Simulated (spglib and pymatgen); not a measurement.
This cell was written in a non-standard basis with a shifted origin.

```cif
data_Fe4Ni2O8
_chemical_formula_sum 'Fe4 Ni2 O8'
_space_group_name_H-M_alt 'P 1'
_space_group_IT_number 1
_cell_length_a 5.99628
_cell_length_b 5.99628
_cell_length_c 10.38586
_cell_angle_alpha 54.736
_cell_angle_beta 150.000
_cell_angle_gamma 120.000
loop_
_space_group_symop_operation_xyz
  'x, y, z'
loop_
_atom_site_label
_atom_site_type_symbol
_atom_site_fract_x
_atom_site_fract_y
_atom_site_fract_z
_atom_site_occupancy
Fe1 Fe 0.24825 0.18761 0.10668 1
Fe2 Fe 0.74825 0.18761 0.10668 1
Fe3 Fe 0.24825 0.18761 0.60668 1
Fe4 Fe 0.74825 0.68761 0.10668 1
Ni1 Ni 0.74825 0.56261 0.48168 1
Ni2 Ni 0.74825 0.81261 0.73168 1
O1 O 0.21189 0.42852 0.34759 1
O2 O 0.74825 0.41034 0.86577 1
O3 O 0.21189 0.94670 0.32941 1
O4 O 0.28461 0.42852 0.88395 1
O5 O 0.74825 0.42852 0.34759 1
O6 O 0.74825 0.96488 0.34759 1
O7 O 0.28461 0.94670 0.86577 1
O8 O 0.74825 0.94670 0.86577 1
```

Question: Determine the space group and list the independent atoms.

Answer: Cubic, point group m-3m, Pearson symbol cF56, spinel structure; the primitive cell holds 14 atoms. Sites, in one of the equivalent choices of origin:

Space group Fd-3m, origin choice 1 (No. 227); a = b = c = 8.4800 Å, α = β = γ = 90.00°

| atom | site | symmetry | x | y | z |
|---|---|---|---|---|---|
| Fe | 16d | .-3m | 0.6250 | 0.6250 | 0.6250 |
| Ni | 8a | -43m | 0.0000 | 0.0000 | 0.0000 |
| O | 32e | .3m | 0.3841 | 0.3841 | 0.3841 |

Coordinates from mp-22684 of the Materials Project (computed, not measured). (spglib and pymatgen; tolerance 0.01 Å.)
